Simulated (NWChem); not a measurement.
C₄H₁₀B, doublet; SMILES CC[B]CC

```xyz
15

C     -0.0092     2.5771    -0.0109
C     -0.3557     1.0922     0.0159
B      0.7934     0.0462    -0.0066
C      0.7217    -1.5099     0.0035
C     -0.6584    -2.1706    -0.0084
H      0.6195     2.8534     0.8493
H      0.5581     2.8357    -0.9180
H     -0.9082     3.2132     0.0137
H     -0.9658     0.8440     0.9108
H     -1.0268     0.8259    -0.8285
H      1.3080    -1.8381     0.8850
H      1.3385    -1.8671    -0.8442
H     -1.2305    -1.8934    -0.9079
H     -1.2594    -1.8669     0.8632
H     -0.5898    -3.2701     0.0089
```
Atoms are numbered in this order, from 1.

Program: NWChem. Pople sets run with spherical d functions. Spin-unrestricted. Medium grid unless said otherwise, to which SCAN and Minnesota functionals are sensitive. All runs use the structure optimised with PBE0/def2-SVP, spin-unrestricted. Not confirmed as a minimum by frequencies. No stability test was run on the SCF state. Level r2SCAN/6-31G*: energy and gradient; each run changes one setting, and changes count from the defaults (medium grid, exact Coulomb integrals, symmetry on).

Task: Which setting moves the energy most, and by about how much (coarse grid; extra-fine grid; Coulomb fitting, Weigend set; defaults)?

Result: coarse grid, by about 1000 μHa.
```
setting                       size of the energy change (μHa)  largest change of a gradient component (μHa/bohr)  time, defaults = 1 (rough)
----------------------------  -------------------------------  -------------------------------------------------  --------------------------
defaults                                                 < 10                                               < 30                     about 1
coarse grid                                              1000                                                200                     about 1
Coulomb fitting, Weigend set                              200                                                 90                     about 1
extra-fine grid                                           200                                                 80                           4
```
